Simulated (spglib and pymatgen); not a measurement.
K3MnCrO8: trigonal, a = 5.8835 Å, b = 5.8835 Å, c = 21.5588 Å, α = 90.00°, β = 90.00°, γ = 120.00°.

Question: Give the spacings of the planes (103) and (3 3 -2) and the angle between them.

Answer: d(103) = 4.156 Å, d(3 3 -2) = 0.977 Å, angle between normals 49.4°; both lie in the zone [-9 11 3].

Question: Give the spacings of the planes (-1 1 3) and (1 -1 1) and the angle between them.

Answer: d(-1 1 3) = 4.156 Å, d(1 -1 1) = 4.959 Å, angle between normals 131.4°; both lie in the zone [110].

Question: Give the spacings of the planes (-1 3 1) and (-1 3 -1) and the angle between them.

Answer: d(-1 3 1) = 1.918 Å, d(-1 3 -1) = 1.918 Å, angle between normals 10.2°; both lie in the zone [-3 -1 0].

Structure: Materials Project mp-757140, relaxed with DFT. Worked out with spglib and pymatgen to 0.01 Å.
